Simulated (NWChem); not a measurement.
Everything below was run with NWChem. System: tetraantimony (Sb₄), charge 0, spin multiplicity 1, at a geometry optimised with PBE0/def2-SVP with def2 effective core potentials on Sb. Level: RHF/def2-TZVP with def2 effective core potentials on Sb.

NWChem printed:

```
             Northwest Computational Chemistry Package (NWChem) 7.3.0
             --------------------------------------------------------

                                NWChem Input Module
                                -------------------

 Scaling coordinates for geometry "geometry" by  1.889725989
 (inverse scale =  0.529177249)

 Turning off AUTOSYM since
 SYMMETRY directive was detected!

                             Geometry "geometry" -> ""
                             -------------------------

 Output coordinates in angstroms (scale by  1.889725989 to convert to a.u.)

  No.       Tag          Charge          X              Y              Z
 ---- ---------------- ---------- -------------- -------------- --------------
    1 Sb                  51.0000     0.00000000    -1.41526300    -1.00074200
    2 Sb                  51.0000     0.00000000     1.41526300    -1.00074200
    3 Sb                  51.0000    -1.41526400     0.00000000     1.00074200
    4 Sb                  51.0000     1.41526400     0.00000000     1.00074200

 Effective nuclear repulsion energy (a.u.)    2917.5984888120

            Nuclear Dipole moment (a.u.)
            ----------------------------
        X                 Y               Z
 ---------------- ---------------- ----------------
     0.0000000000     0.0000000000     0.0000000000

      Symmetry information
      --------------------

 Group name             C2v
 Group number             16
 Group order               4
 No. of unique centers     2

      Symmetry unique atoms

     1    3


 Summary of "ao basis" -> "" (spherical)
 ------------------------------------------------------------------------------
       Tag                 Description            Shells   Functions and Types
 ---------------- ------------------------------  ------  ---------------------
 *                         def2-tzvp                  on all atoms

 Summary of "ao basis" -> "ao basis" (spherical)
 ------------------------------------------------------------------------------
       Tag                 Description            Shells   Functions and Types
 ---------------- ------------------------------  ------  ---------------------
 Sb                        def2-tzvp                16       50   6s5p3d2f

                                 NWChem SCF Module
                                 -----------------

  ao basis        = "ao basis"
  functions       =   200
  atoms           =     4
  closed shells   =    46
  open shells     =     0
  charge          =   0.00
  wavefunction    = RHF
  use symmetry    = T
  symmetry adapt  = T

 Summary of "ao basis" -> "ao basis" (spherical)
 ------------------------------------------------------------------------------
       Tag                 Description            Shells   Functions and Types
 ---------------- ------------------------------  ------  ---------------------
 Sb                        def2-tzvp                16       50   6s5p3d2f

      Symmetry analysis of basis
      --------------------------

        a1         66
        a2         34
        b1         50
        b2         50

 Forming initial guess at       0.2s

      Superposition of Atomic Density Guess
      -------------------------------------

 Sum of atomic energies:       -1110.53459410

      Non-variational initial energy
      ------------------------------

 Total energy =    -957.668797
 1-e energy   =   -2863.615088
 2-e energy   =    1312.555442
 HOMO         =      -0.223745
 LUMO         =      -0.013878

      Symmetry analysis of molecular orbitals - initial
      -------------------------------------------------

 !! scf_movecs_sym_adapt:    2 vectors were symmetry contaminated

  Symmetry fudging
  Numbering of irreducible representations:

     1 a1          2 a2          3 b1          4 b2

  Orbital symmetries:

     1 a1          2 b2          3 a1          4 b1          5 a1
     6 b2          7 a1          8 b1          9 b1         10 a1
    11 b2         12 a2         13 a1         14 b2         15 a2
    16 b1         17 a1         18 b1         19 a1         20 b2
    21 a2         22 a1         23 b1         24 a1         25 b2
    26 b2         27 a1         28 b1         29 a2         30 b2
[...]
        Time for solution =     11.8s

       Symmetry analysis of molecular orbitals - final
       -----------------------------------------------

  Numbering of irreducible representations:

     1 a1          2 a2          3 b1          4 b2

  Orbital symmetries:

     1 a1          2 b1          3 a1          4 b2          5 a1
     6 b1          7 a1          8 b2          9 a2         10 a1
    11 b1         12 b2         13 a1         14 b1         15 a2
    16 b2         17 a1         18 a2         19 a1         20 b1
    21 a1         22 b2         23 b1         24 a1         25 b2
    26 a2         27 b1         28 b2         29 a2         30 a1
    31 b1         32 a1         33 b2         34 b1         35 a2
    36 b2         37 a1         38 b1         39 b2         40 a1
    41 a1         42 b1         43 a1         44 b2         45 a2
    46 a1         47 b1         48 a2         49 b2         50 b1
    51 a1         52 b2         53 a1         54 b1         55 a1
    56 b2

             Final eigenvalues
             -----------------

              1
    1   -6.5232
    2   -6.5232
    3   -6.5232
    4   -6.5232
    5   -4.5916
    6   -4.5912
    7   -4.5912
    8   -4.5912
    9   -4.5907
   10   -4.5907
   11   -4.5906
   12   -4.5906
   13   -4.5906
   14   -4.5905
   15   -4.5905
   16   -4.5905
   17   -1.6268
   18   -1.6241
   19   -1.6241
   20   -1.6241
   21   -1.6241
   22   -1.6241
   23   -1.6196
   24   -1.6196
   25   -1.6196
   26   -1.6171
   27   -1.6171
   28   -1.6171
   29   -1.6169
   30   -1.6169
   31   -1.6167
   32   -1.6167
   33   -1.6167
   34   -1.6141
   35   -1.6141
   36   -1.6141
   37   -0.8358
   38   -0.6176
   39   -0.6176
   40   -0.6176
   41   -0.3699
   42   -0.3234
   43   -0.3234
   44   -0.3234
   45   -0.2884
   46   -0.2884
   47    0.0408
   48    0.0408
   49    0.0408
   50    0.0482
   51    0.0482
   52    0.0482
   53    0.1562
   54    0.1816
   55    0.1816
   56    0.1816

                       ROHF Final Molecular Orbital Analysis
                       -------------------------------------

 Vector   44  Occ=2.000000D+00  E=-3.233894D-01  Symmetry=b2
              MO Center= -3.0D-17, -3.8D-11, -2.0D-01, r^2= 5.7D+00
   Bfn.  Coefficient  Atom+Function         Bfn.  Coefficient  Atom+Function
  ----- ------------  ---------------      ----- ------------  ---------------
    18      0.237926  1 Sb pz                68     -0.237926  2 Sb pz
   117     -0.236372  3 Sb py               167     -0.236372  4 Sb py
     5     -0.200017  1 Sb s                 55      0.200017  2 Sb s
   111      0.186585  3 Sb py               161      0.186585  4 Sb py
    12     -0.177514  1 Sb pz                62      0.177514  2 Sb pz

 Vector   45  Occ=2.000000D+00  E=-2.884252D-01  Symmetry=a2
              MO Center=  8.0D-15,  1.8D-14,  4.9D-07, r^2= 5.4D+00
   Bfn.  Coefficient  Atom+Function         Bfn.  Coefficient  Atom+Function
  ----- ------------  ---------------      ----- ------------  ---------------
    16      0.259029  1 Sb px                66     -0.259029  2 Sb px
   117      0.259030  3 Sb py               167     -0.259030  4 Sb py
    10     -0.192086  1 Sb px                60      0.192086  2 Sb px
   111     -0.192086  3 Sb py               161      0.192086  4 Sb py
    13      0.157299  1 Sb px                63     -0.157299  2 Sb px

 Vector   46  Occ=2.000000D+00  E=-2.884251D-01  Symmetry=a1
              MO Center=  2.7D-16,  9.8D-17,  2.8D-06, r^2= 5.4D+00
   Bfn.  Coefficient  Atom+Function         Bfn.  Coefficient  Atom+Function
  ----- ------------  ---------------      ----- ------------  ---------------
    18      0.211497  1 Sb pz                68      0.211497  2 Sb pz
   118     -0.211497  3 Sb pz               168     -0.211497  4 Sb pz
    12     -0.156838  1 Sb pz                62     -0.156838  2 Sb pz
   112      0.156838  3 Sb pz               162      0.156838  4 Sb pz

 Vector   47  Occ=0.000000D+00  E= 4.077344D-02  Symmetry=b1
              MO Center= -9.5D-16,  2.7D-13,  4.9D-01, r^2= 8.2D+00
   Bfn.  Coefficient  Atom+Function         Bfn.  Coefficient  Atom+Function
  ----- ------------  ---------------      ----- ------------  ---------------
   121      0.592570  3 Sb pz               171     -0.592570  4 Sb pz
    19     -0.419007  1 Sb px                69     -0.419007  2 Sb px
   119      0.419020  3 Sb px               169      0.419020  4 Sb px
   118      0.216350  3 Sb pz               168     -0.216350  4 Sb pz
   112     -0.181906  3 Sb pz               162      0.181906  4 Sb pz

 Vector   48  Occ=0.000000D+00  E= 4.077354D-02  Symmetry=a2
              MO Center=  2.6D-15, -2.8D-13, -3.7D-07, r^2= 8.5D+00
   Bfn.  Coefficient  Atom+Function         Bfn.  Coefficient  Atom+Function
  ----- ------------  ---------------      ----- ------------  ---------------
    19      0.592573  1 Sb px                69     -0.592573  2 Sb px
   120     -0.592573  3 Sb py               170      0.592573  4 Sb py
    16      0.216351  1 Sb px                66     -0.216351  2 Sb px
   117     -0.216351  3 Sb py               167      0.216351  4 Sb py
    10     -0.181907  1 Sb px                60      0.181907  2 Sb px

 Vector   49  Occ=0.000000D+00  E= 4.077356D-02  Symmetry=b2
              MO Center=  5.6D-12,  1.1D-15, -4.8D-01, r^2= 8.2D+00
   Bfn.  Coefficient  Atom+Function         Bfn.  Coefficient  Atom+Function
  ----- ------------  ---------------      ----- ------------  ---------------
    21      0.592573  1 Sb pz                71     -0.592573  2 Sb pz
    20     -0.419011  1 Sb py                70     -0.419011  2 Sb py
   120      0.419013  3 Sb py               170      0.419013  4 Sb py
    18      0.216352  1 Sb pz                68     -0.216352  2 Sb pz
    12     -0.181907  1 Sb pz                62      0.181907  2 Sb pz

 center of mass
 --------------
 x =   0.00000000 y =   0.00000000 z =   0.00000000

 moments of inertia (a.u.)
 ------------------
        3459.169885604068           0.000000000000           0.000000000000
           0.000000000000        3459.172329793826           0.000000000000
           0.000000000000           0.000000000000        3459.172552614936

  Mulliken analysis of the total density
  --------------------------------------

    Atom       Charge   Shell Charges
 -----------   ------   -------------------------------------------------------
    1 Sb  23    23.00   0.16 -0.66  1.57  0.93  1.03  0.87 -0.46  6.43  0.79  1.67  0.51  9.04  0.95  0.15  0.02  0.00
    2 Sb  23    23.00   0.16 -0.66  1.57  0.93  1.03  0.87 -0.46  6.43  0.79  1.67  0.51  9.04  0.95  0.15  0.02  0.00
    3 Sb  23    23.00   0.16 -0.66  1.57  0.93  1.03  0.87 -0.46  6.43  0.79  1.67  0.51  9.04  0.95  0.15  0.02  0.00
    4 Sb  23    23.00   0.16 -0.66  1.57  0.93  1.03  0.87 -0.46  6.43  0.79  1.67  0.51  9.04  0.95  0.15  0.02  0.00

       Multipole analysis of the density wrt the origin
       ------------------------------------------------

     L   x y z        total         open         nuclear
     -   - - -        -----         ----         -------
     0   0 0 0      0.000000      0.000000     92.000000

     1   1 0 0      0.000000      0.000000      0.000000
     1   0 1 0     -0.000000      0.000000      0.000000
     1   0 0 1     -0.000001      0.000000      0.000000

     2   2 0 0    -76.836802      0.000000    329.026155
     2   1 1 0     -0.000000      0.000000      0.000000
     2   1 0 1      0.000000      0.000000      0.000000
     2   0 2 0    -76.836818      0.000000    329.025690
     2   0 1 1     -0.000000      0.000000      0.000000
     2   0 0 2    -76.836822      0.000000    329.025648

 Task  times  cpu:       15.6s     wall:       15.6s

 Total times  cpu:       15.6s     wall:       15.6s
```

Q: Write an NWChem input that would produce this output.

A: Several could match; the one computed here: 
```
start mol
memory heap 200 mb stack 900 mb global 1100 mb
geometry units angstroms nocenter noautoz
  Sb     0.000000    -1.415263    -1.000742
  Sb     0.000000     1.415263    -1.000742
  Sb    -1.415264     0.000000     1.000742
  Sb     1.415264     0.000000     1.000742
  symmetry group C2v
end
basis spherical
  * library def2-tzvp
end
ecp
  Sb library def2-ecp
end
scf
  rhf
  nopen 0
  maxiter 100
  thresh 1e-7
  semidirect memsize 60000000 filesize 0
end
task scf energy
```
